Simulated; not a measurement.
DFT, PBE, plane waves, the program's default PAW files: Cs, supercell, atoms displaced (from the phase in space group 141, mp-3), 2 atoms. Basis and mesh were picked for this test and aren't claimed converged.

```
Item                                                                Result
------------------------------  ------------------------------------------
cell                            10.25, 10.25, 10.25 Å; 151.2, 151.2, 41.2°
distance to the nearest atom                                5.11 to 5.11 Å
task                                                          single point
k mesh                                                               4×4×6
hamiltonian.xc                                                         pbe
kind of files                                                          paw
scf.occupations.method                                         fermi_dirac
scf.occupations.width                                              0.05 eV
scf.initial_density.chi_scale                                          0.1
output.forces                                                         true
binding of workers (--pin)                                             off
k-point pools (--kpoint-pools)                                           1
memory maximum (--max-ram)                                            8GiB
accuracy                                                  medium (default)
basis.precision                                             auto (default)
basis.xc_grid                                                  2 (default)
scf.eigensolver.kind                                        auto (default)
scf.convergence.dr2_threshold                        2.50347e-07 (default)
scf.lower_state_search                                     light (default)
k-points after symmetry                                                 52
bands at the start                                                      13
electrons                                                               18
plane waves at Γ                                                      4833
cutoff (eV)                                                            420
FFT grid                                                          36×36×72
symmetry operations                                                      2
```

Settings of this run: scf.mixing.algorithm = anderson, scf.mixing.preconditioner = auto, scf.mixing.ndim = 1, scf.algorithm = auto; 4 threads.

```tsv
iteration	dr2 (eV)	Hψ
1	4.86e-2	4557
2	2.53e-2	1110
3	1.42e-2	676
4	8.29e-3	676
5	5.05e-3	676
6	3.14e-3	676
7	1.98e-3	676
8	1.26e-3	676
9	8.08e-4	676
10	5.22e-4	676
11	3.39e-4	676
12	2.21e-4	676
13	1.45e-4	676
14	9.50e-5	676
15	6.27e-5	676
16	4.15e-5	676
17	2.75e-5	676
18	1.83e-5	676
19	1.22e-5	676
20	8.15e-6	676
21	5.46e-6	676
22	3.66e-6	676
23	2.46e-6	676
24	1.66e-6	676
25	1.12e-6	676
26	7.53e-7	676
27	5.09e-7	676
28	3.44e-7	676
29	2.33e-7	1761
```

It converged after 29 SCF iterations (all cycles of the run, searches included).

The cycle is slow. Which setting should be changed?

One answer among several that fit: scf.mixing.ndim = not set (9 SCF iterations (all cycles of the run, searches included)) or scf.mixing.ndim = 4 (9 SCF iterations (all cycles of the run, searches included)) or scf.mixing.ndim = 16 (9 SCF iterations (all cycles of the run, searches included)), all else kept. With more settings changed, the fewest of all runs of this system: scf.mixing.algorithm = auto (default), scf.mixing.preconditioner = kerker_dos, scf.mixing.ndim = not set (6). The first change moves the result by: energy under 0.001 meV/atom, forces (largest component) under 0.001 meV/Å. Counts are of single runs.

Keys are those of the program.
